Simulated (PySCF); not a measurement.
C₃H₃BO₃, SMILES C1(OB(O)C1=O)=C.

The structure is a stationary point at PBE0-D3(BJ)/def2-SVP. The structure was generated by enumeration, and PubChem lists no compound with its InChIKey, so it may never have been made. One conformer was computed; it need not be the lowest.

These are PBE0-D3(BJ)/def2-SVP (PySCF 2.14.0) values and carry that method's errors.

Harmonic, unscaled wavenumbers; measured fundamentals usually lie a few per cent lower.

Computed normal modes with their intensities:
| mode | ν (cm⁻¹) | IR (km/mol) | moving atoms (share of kinetic energy) |
|---|---|---|---|
| 1 | 111 | 5.0 | O 60 %, C 25 %, H 13 % |
| 2 | 248 | 5.8 | O 60 %, C 22 %, H 15 % |
| 3 | 259 | 4.6 | O 50 %, C 25 %, H 22 % |
| 4 | 295 | 26.3 | C 47 %, O 35 %, B 9 %, H 9 % |
| 5 | 430 | 19.6 | B 44 %, C 41 %, H 9 % |
| 6 | 526 | 103.4 | H 90 %, O 9 % |
| 7 | 574 | 3.5 | O 34 %, C 24 %, B 21 %, H 20 % |
| 8 | 599 | 0.1 | O 45 %, C 38 %, B 9 % |
| 9 | 727 | 13.5 | O 56 %, C 25 %, H 11 %, B 9 % |
| 10 | 737 | 0.1 | H 85 %, C 9 % |
| 11 | 794 | 1.8 | C 58 %, B 27 %, O 8 % |
| 12 | 892 | 52.0 | H 69 %, C 31 % |
| 13 | 917 | 1.9 | C 43 %, H 33 %, O 22 % |
| 14 | 923 | 6.5 | O 42 %, C 37 %, H 21 % |
| 15 | 965 | 385.4 | H 56 %, O 25 %, C 19 % |
| 16 | 1164 | 192.8 | C 51 %, B 18 %, H 16 %, O 15 % |
| 17 | 1269 | 159.6 | B 35 %, O 31 %, C 23 %, H 12 % |
| 18 | 1379 | 3.8 | H 85 %, C 13 % |
| 19 | 1562 | 452.6 | B 69 %, O 20 % |
| 20 | 1778 | 21.3 | C 88 % |
| 21 | 1928 | 168.8 | C 64 %, O 35 % |
| 22 | 3188 | 0.9 | H 95 % |
| 23 | 3302 | 0.5 | H 89 %, C 11 % |
| 24 | 3926 | 191.7 | H 94 % |
